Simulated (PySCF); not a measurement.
Gas-phase reaction: GaCl + 2 HCl ⇌ GaH₂Cl + Cl₂

Method: PySCF energies plus ideal-gas RRHO corrections (1 bar). † marks an energy on the PBE0/def2-TZVP geometry and frequencies; other levels use their own. MP2 freezes the core. All species are closed-shell singlets. B3LYP is the form with VWN-RPA correlation. Ga: all electrons, no relativistic terms. GaH₂Cl: computed as isolated molecules; such fragments, hydroxides, amides, oligomers or adducts are transient or little studied in the gas. MP2 isn't extrapolated to the basis-set limit; its ΔH°(298 K) is 193.0 kJ in def2-SVP and 181.4 kJ in def2-TZVPP. The harmonic model lacks anharmonicity and excited electronic states, which grow with temperature; levels with a mode under 35 cm⁻¹ are left out.

ΔH° and ΔS° at 298 K: B3LYP/def2-TZVP† 194 kJ, -126 J/K; MP2/def2-TZVPP† 181 kJ, -126 J/K; PBE0/def2-QZVP† 177 kJ, -126 J/K; PBE0/def2-TZVP 174 kJ, -126 J/K.

**Question.** With the heat capacities included, give log10 K (1 bar) at 800, 1200, 1400, 2000, 2500 K from B3LYP/def2-TZVP†, MP2/def2-TZVPP†, PBE0/def2-QZVP†, PBE0/def2-TZVP.

**Answer.** 
```tsv
T (K)	B3LYP/def2-TZVP†	MP2/def2-TZVPP†	PBE0/def2-QZVP†	PBE0/def2-TZVP
800	-19.3	-18.5	-18.2	-18.0
1200	-15.0	-14.5	-14.3	-14.1
1400	-13.7	-13.3	-13.1	-13.0
2000	-11.5	-11.1	-11.0	-10.9
2500	-10.4	-10.1	-10.0	-9.9
```
